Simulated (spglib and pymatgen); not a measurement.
Rb$_{2}$HBrO: a form to analyse

```yaml
crystal:
  lattice:
    - [6.94148, 0.00000, 0.00000]
    - [0.00000, 4.47932, 0.00000]
    - [-2.75303, 0.00000, 8.47079]
  atoms:
    - { symbol: Rb, position: [0.71491, 0.75000, 0.96318] }
    - { symbol: Rb, position: [0.28509, 0.25000, 0.03682] }
    - { symbol: Rb, position: [0.29343, 0.25000, 0.61837] }
    - { symbol: Rb, position: [0.70657, 0.75000, 0.38163] }
    - { symbol: H, position: [0.83641, 0.25000, 0.20744] }
    - { symbol: H, position: [0.16359, 0.75000, 0.79256] }
    - { symbol: Br, position: [0.82444, 0.25000, 0.69750] }
    - { symbol: Br, position: [0.17556, 0.75000, 0.30250] }
    - { symbol: O, position: [0.68982, 0.25000, 0.16905] }
    - { symbol: O, position: [0.31018, 0.75000, 0.83095] }
```

Task: Give the reciprocal lattice vectors (with 2π) and the volume of the Brillouin zone.

Result: rows in 1/Å:
```
0.9052  0.0000  0.2942
0.0000  1.4027  0.0000
0.0000  0.0000  0.7417
```

Zone volume 0.9418 Å⁻³.

Task: How many irreducible k-points remain of a Γ-centred 7×10×5 mesh, with time reversal?

Result: 108 of 350.

Coordinates from mp-24007 of the Materials Project (computed, not measured). By spglib and pymatgen, symprec 0.01 Å.
